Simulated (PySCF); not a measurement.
Gas-phase reaction: 2 CuH + N2 = Cu2 + N2H2

Energies from PySCF, thermal terms from the rigid-rotor harmonic-oscillator model, ideal gas at 1 bar. † marks an energy on the PBE0/def2-TZVP geometry and frequencies; other levels use their own. MP2 and CCSD(T) freeze the core. 6-31G* has spherical d functions here. All species are closed-shell singlets. B3LYP is the form with VWN-RPA correlation. Cu: all electrons, no relativistic terms. MP2 isn't extrapolated to the basis-set limit; its ΔH°(298 K) is 112.7 kJ in def2-SVP and 126.4 kJ in def2-TZVPP. CCSD(T) isn't extrapolated to the basis-set limit; its ΔH°(298 K) is 88.0 kJ in def2-SVP and 101.2 kJ in def2-TZVPP. The harmonic model lacks anharmonicity and excited electronic states, which grow with temperature; levels with a mode under 35 cm⁻¹ are left out. Warning, large T1 diagnostic: Cu2, CuH (CCSD(T)/def2-SVP†, CCSD(T)/def2-TZVPP†).

ΔH° and ΔS° at 298 K: B3LYP/6-31G* 56 kJ, -128 J/K; BLYP/def2-TZVP† 93 kJ, -124 J/K; CCSD(T)/def2-SVP† 88 kJ, -124 J/K; CCSD(T)/def2-TZVPP† 101 kJ, -124 J/K; MP2/def2-TZVPP† 126 kJ, -124 J/K.

Task: With the heat capacities included, give log10 K (1 bar) at 600, 800, 1000, 1400, 2500 K from B3LYP/6-31G*, BLYP/def2-TZVP†, CCSD(T)/def2-SVP†, CCSD(T)/def2-TZVPP†, MP2/def2-TZVPP†.

Result: 
```csv
T (K),B3LYP/6-31G*,BLYP/def2-TZVP†,CCSD(T)/def2-SVP†,CCSD(T)/def2-TZVPP†,MP2/def2-TZVPP†
600,-11.7,-14.7,-14.3,-15.4,-17.6
800,-10.6,-12.8,-12.5,-13.3,-15.0
1000,-9.9,-11.6,-11.4,-12.1,-13.4
1400,-9.2,-10.3,-10.2,-10.7,-11.6
2500,-8.3,-8.9,-8.8,-9.1,-9.6
```
